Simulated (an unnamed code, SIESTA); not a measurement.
## One structure in several programs: In3Pd2 (P1, 5 atoms in the cell)

Self-consistent single point.

```
In3Pd2
1.0
    4.56122     0.00000     0.00000
   -2.28061     3.95013     0.00000
    0.00000     0.00000     5.56368
In Pd
3 2
Direct
  0.99324   0.99020   0.00280
  0.32911   0.67278   0.64023
  0.67875   0.34259   0.34094
  0.33209   0.67451   0.14445
  0.66681   0.31991   0.87157
```

Shared settings, as the unnamed code writes them: kpoints.mp_grid.grid = 5 5 3; magnetization.spin_orbit = true; scf.occupations.method = fermi_dirac; scf.occupations.width = 0.05 eV. Potentials and cutoffs stand in the table.

| code | model | pressure (GPa) | largest force (eV/Å) | cutoff |
|---|---|---|---|---|
| unnamed code | PBEsol with spin-orbit coupling, PAW files made with PBE | -1.17 | 1.181 | 420 eV |
| SIESTA | GGA PBEsol with spin-orbit coupling, numerical atomic orbitals TZP, PseudoDojo PBEsol fully relativistic norm-conserving potentials (rewritten from UPF to PSML) | – | 1.402 | grid 300 Ry |

Size of the force on each atom (eV/Å): Sizes of forces hide their directions.

| code | In1 | In2 | In3 | Pd4 | Pd5 |
|---|---|---|---|---|---|
| unnamed code | 0.344 | 0.220 | 1.181 | 0.345 | 1.124 |
| SIESTA | 0.376 | 0.225 | 1.402 | 0.389 | 1.307 |

A dash marks a value that a program does not give, or that is left out as unsure.

The spread over the programs that give each value: largest force within 0.221 eV/Å.

SIESTA uses small atom-centred bases, whose incompleteness enters pressures, forces and empty levels differently from a plane-wave cutoff.

The shared mesh is coarse (it stands for a supercell whose shortest vector is 17 Å), so the values are not converged in it.

The starting cell comes from a database of computed structures (which also holds hypothetical and non-ambient phases and stackings), without a prior relaxation at this level. Its atoms were displaced at random from the sites of space group no. 164.

Left out of this page: Elk (not drawn, or without a comparable value).

Keys are those of the unnamed code.
